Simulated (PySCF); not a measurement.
Gas-phase reaction: 2 TaF₅ + 5 Cl₂ ⇌ 2 TaCl₅ + 5 F₂

Computed with PySCF and rigid-rotor harmonic-oscillator thermochemistry at 1 bar. † marks an energy on the PBE0/def2-TZVP geometry and frequencies. MP2 freezes the core. All species are closed-shell singlets. B3LYP is the form with VWN-RPA correlation. Ta: scalar-relativistic def2 core potential, no spin-orbit coupling. MP2 isn't extrapolated to the basis-set limit.

| level | ΔH°(298 K), kJ |
|---|---|
| B3LYP/def2-TZVP† | 2122 |
| BLYP/def2-TZVP† | ___ |
| HF/def2-TZVP† | 2294 |
| MP2/def2-SVP† | ___ |
| MP2/def2-TZVPP† | ___ |
| PBE/def2-TZVP† | 2007 |
| ωB97M-V/def2-TZVP† | ___ |
| ωB97X-V/def2-TZVP† | 2104 |

**Question.** Some entries are withheld; supply them.

**Answer.** 
- BLYP/def2-TZVP†, ΔH°(298 K), kJ: 2074
- MP2/def2-SVP†, ΔH°(298 K), kJ: 2027
- MP2/def2-TZVPP†, ΔH°(298 K), kJ: 2090
- ωB97M-V/def2-TZVP†, ΔH°(298 K), kJ: 2101
